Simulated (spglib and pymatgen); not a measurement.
This cell was written in a non-standard basis with a shifted origin.

```
Al2Mo3C
1.0
   -2.58247     3.75215    -8.55546
    6.79924     2.77141    -6.32718
    3.98661    -5.20153     2.00569
Al C Mo
8 4 12
Cartesian
  6.51471  -0.92059  -4.40947
  5.24132  -0.47369  -6.57423
  2.01259   2.09401  -5.20725
  2.73250  -0.05985  -6.36917
  4.46610   4.85435 -11.50522
  6.47724   0.82442  -8.38941
  3.83551  -3.19513  -1.85315
 -0.13326   0.57724  -1.74587
  3.19072  -0.17168  -3.07767
  3.59930   2.39725  -8.93719
 -0.44594   1.94958  -7.91247
  6.64680   1.42737 -11.65501
  3.82005  -1.75931  -4.38431
  4.35276   2.18068  -6.93486
  2.20927  -0.93963  -1.32525
  4.47776   1.03043  -4.31152
  1.25807  -0.43575  -3.98268
  3.76779   0.25388  -8.97589
  5.19126   2.36863 -10.38246
  2.43306   3.12308 -10.59159
  6.89593   1.64819  -5.72270
  1.70175   1.99170  -8.01049
 -0.10591   0.57738  -6.29216
  8.13577  -0.73600  -6.72219
```

What is the symmetry of this crystal? Give space group, standard cell and sites.

Cubic, point group 432, Pearson symbol cP24; the primitive cell holds 24 atoms. Sites, in one of the equivalent choices of origin:

Space group P4₁32 (No. 213); a = 6.854 Å, b = 6.854 Å, c = 6.854 Å, α = 90.00°, β = 90.00°, γ = 90.00°

| atom | site | symmetry | x | y | z |
|---|---|---|---|---|---|
| Al | 8c | .3. | 0.0668 | 0.0668 | 0.0668 |
| Mo | 12d | ..2 | 0.1250 | 0.2016 | 0.4516 |
| C | 4a | .32 | 0.3750 | 0.3750 | 0.3750 |

The structure is the DFT-relaxed one (GGA, GGA+U or r2SCAN) of Materials Project entry mp-18093. (spglib and pymatgen; tolerance 0.01 Å.)
